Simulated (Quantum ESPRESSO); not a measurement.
# Quadrupole interaction in K₂TlSbBr₆

```yaml
crystal:
  lattice:
    - [0.00000, 5.93394, 5.93394]
    - [5.93394, 0.00000, 5.93394]
    - [5.93394, 5.93394, 0.00000]
  atoms:
    - { symbol: K, position: [0.75000, 0.75000, 0.75000] }
    - { symbol: K, position: [0.25000, 0.25000, 0.25000] }
    - { symbol: Tl, position: [0.50000, 0.50000, 0.50000] }
    - { symbol: Sb, position: [0.00000, 0.00000, 0.00000] }
    - { symbol: Br, position: [0.76320, 0.23680, 0.23680] }
    - { symbol: Br, position: [0.23680, 0.76320, 0.76320] }
    - { symbol: Br, position: [0.23680, 0.76320, 0.23680] }
    - { symbol: Br, position: [0.76320, 0.23680, 0.76320] }
    - { symbol: Br, position: [0.23680, 0.23680, 0.76320] }
    - { symbol: Br, position: [0.76320, 0.76320, 0.23680] }
```
The cell comes from the Materials Project (a computed structure). It is K2TlSbBr6 in Fm-3m; whether this form has been observed was not checked. Stability against distortions was not tested.

Computed: field gradients by a PBE PAW density (pw.x of a modified build of Quantum ESPRESSO, JTH datasets) with the all-electron reconstruction of Petrilli and co-workers, 20 Ha, k-mesh 4×4×4 through Γ.

```tsv
site	site symmetry	Vzz (10²¹ V/m²)	η_Q	∣C_Q∣ (MHz)
K (atoms 1, 2)	-43m	0	–	0 (³⁹K)
Tl (atom 3)	m-3m	0	–	–
Sb (atom 4)	m-3m	0	–	0 (¹²¹Sb)
Br (atoms 5, 6, 7, 8, 9, 10)	4mm	25.66	0.00	194 (⁷⁹Br)
```

Quadrupole moments taken as inputs (sizes, barn, from the tables of PySCF and pymatgen): ³⁹K 0.0585, ¹²¹Sb 0.543, ⁷⁹Br 0.313.

Principal values are ordered |Vxx| ≤ |Vyy| ≤ |Vzz|, η = (Vxx − Vyy)/Vzz, and C_Q = eQVzz/h is given by its size. Cores are frozen. Against all-electron runs on small test molecules, this scheme's |Vzz| missed by −5 % on Br. Static lattice: thermal averaging is not included.
